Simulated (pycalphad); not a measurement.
Source of the numbers: pycalphad with the COST 507 light-alloy database (1999); pressure 1 atm. The data set is of 1999 and partly superseded. Phase fractions are per mole of atoms. Diffusion is slow at the low end, where real alloys seldom reach equilibrium.

**Question.** Give the equilibrium state of Nb-55.8Ti (at.%) at 750 K.

**Answer.** hcp, fraction 0.501, with 98.8 Ti at.%; bcc, fraction 0.499, with 12.5 Ti at.%.

**Question.** Give the equilibrium state of Nb-55.8Ti (at.%) at 2200 K.

**Answer.** bcc, fraction 0.630, with 50.8 Ti at.%; liquid, fraction 0.370, with 64.4 Ti at.%.
